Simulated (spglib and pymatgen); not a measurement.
Space group P2₁ (No. 4); a = 5.524 Å, b = 16.653 Å, c = 5.607 Å, α = 90.00°, β = 103.54°, γ = 90.00°

```tsv
atom	site	symmetry	x	y	z
Yb	2a	1	0.1196	0.4909	0.0265
Yb	2a	1	0.5780	0.7626	0.0186
P	2a	1	0.1662	0.1712	0.2913
P	2a	1	0.7875	0.1354	0.2620
P	2a	1	0.7909	0.3206	0.4277
P	2a	1	0.1297	0.7585	0.2171
P	2a	1	0.2267	0.6352	0.3459
P	2a	1	0.2848	0.9372	0.4148
P	2a	1	0.3731	0.1279	0.6562
P	2a	1	0.3283	0.0037	0.7613
P	2a	1	0.3485	0.4059	0.6588
P	2a	1	0.1630	0.3369	0.3417
```

Question: How many optical modes are there at Γ, of which symmetry, and which show in IR and Raman spectra?

Answer: Point group 2, 24 atoms in the primitive cell, 72 modes. Γ = 36A + 36B. Acoustic: A + 2B. IR active: 35A + 34B. Raman active: 35A + 34B. Silent: none. (Labels as in phonopy's character tables, standard setting.)

Coordinates from mp-571006 of the Materials Project (computed, not measured). Analysis: spglib and pymatgen, 0.01 Å.
